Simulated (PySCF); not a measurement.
Gas-phase reaction: N2 + 3 H2 + 2 Si → 2 HSiNH2

Computed with PySCF and rigid-rotor harmonic-oscillator thermochemistry at 1 bar. † marks an energy on the PBE0/def2-TZVP geometry and frequencies; other levels use their own. CCSD(T) freezes the core. 6-31G* has spherical d functions here. Open shells (unrestricted): Si (multiplicity 3); the rest are closed-shell singlets. Spin-orbit splitting is ignored; it lowers the true energy and changes the entropy of Si. B3LYP is the form with VWN-RPA correlation. HSiNH2: computed as isolated molecules; such fragments, hydroxides, amides, oligomers or adducts are transient or little studied in the gas. CCSD(T) isn't extrapolated to the basis-set limit.

B3LYP/6-31G* gives ΔH°(298 K) = -635 kJ.

Task: What do r2SCAN/def2-TZVP†, CCSD(T)/def2-SVP†, CCSD(T)/def2-TZVPP† give?

Result: r2SCAN/def2-TZVP†: -697 kJ; CCSD(T)/def2-SVP†: -585 kJ; CCSD(T)/def2-TZVPP†: -650 kJ. For scale, ΔH°(298 K) is -635 kJ at this level, -718 kJ at ωB97M-V/def2-TZVP†, and runs from -1018 to -427 kJ over the 20 levels computed († marks an energy on the PBE0/def2-TZVP geometry).
